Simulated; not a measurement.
The pair A = PH3 (SMILES P) (first 4 atoms), B = CH3Cl (SMILES CCl); geometry from B3LYP-D3(BJ)/def2-TZVP.
(charge 0, multiplicity 1):
```xyz
9

P      0.06903     0.04432     0.63388
H     -0.59174     1.29651     0.60045
H      0.08818    -0.09367    -0.77874
H     -1.13012    -0.69348     0.78703
C      0.85262     0.17585     4.39571
Cl    -0.85756     0.61692     4.06547
H      1.33026    -0.03829     3.44444
H      1.33013     1.01699     4.88898
H      0.85863    -0.69922     5.03842
```

Correlated levels freeze the cores. MP2 and its Hartree–Fock in aug-cc-pV(Q+d)Z, aug-cc-pV(T+d)Z are density fitted.

Run with an electronic-structure code. Values without a source in brackets are computed.

The counterpoise-corrected interaction energy is E(AB) − E(A in the pair's basis) − E(B in the pair's basis). Total energies (hartree):

```
level                              AB  A in the pair's basis  B in the pair's basis
-----------------------  ------------  ---------------------  ---------------------
HF/aug-cc-pV(T+d)Z       -841.6397171           -342.4905834           -499.1496904
MP2/aug-cc-pV(T+d)Z      -842.1981755           -342.6640128           -499.5308084
HF/aug-cc-pV(Q+d)Z       -841.6486763           -342.4939271           -499.1552996
MP2/aug-cc-pV(Q+d)Z      -842.2440059           -342.6775625           -499.5628752
MP2/aug-cc-pV(D+d)Z      -842.0540403           -342.6202591           -499.4309814
CCSD(T)/aug-cc-pV(D+d)Z  -842.1296626           -342.6549976           -499.4723198
```

Question: Work out the counterpoise-corrected interaction energy at the basis-set limit: extrapolate the MP2 correlation part as X⁻³, take Hartree–Fock from the larger set, and add the CCSD(T) − MP2 difference of aug-cc-pV(D+d)Z.

Answer: 
1. Differences (1 hartree = 627.509 kcal/mol): HF/aug-cc-pV(T+d)Z 0.349; MP2/aug-cc-pV(T+d)Z -2.105; HF/aug-cc-pV(Q+d)Z 0.345; MP2/aug-cc-pV(Q+d)Z -2.239; MP2/aug-cc-pV(D+d)Z -1.757; CCSD(T)/aug-cc-pV(D+d)Z -1.472.
2. Correlation parts, MP2 less HF: -2.454 in aug-cc-pV(T+d)Z (X = 3), -2.584 in aug-cc-pV(Q+d)Z (X = 4).
3. Limit (4³·(-2.584) − 3³·(-2.454))/(4³ − 3³) = -2.679; with HF/aug-cc-pV(Q+d)Z it gives -2.334.
4. CCSD(T) less MP2 in aug-cc-pV(D+d)Z: 0.285.
Result: -2.05 kcal/mol, against -2.10 at MP2/aug-cc-pV(T+d)Z. It is an estimate of this method's limit, not of the exact value.
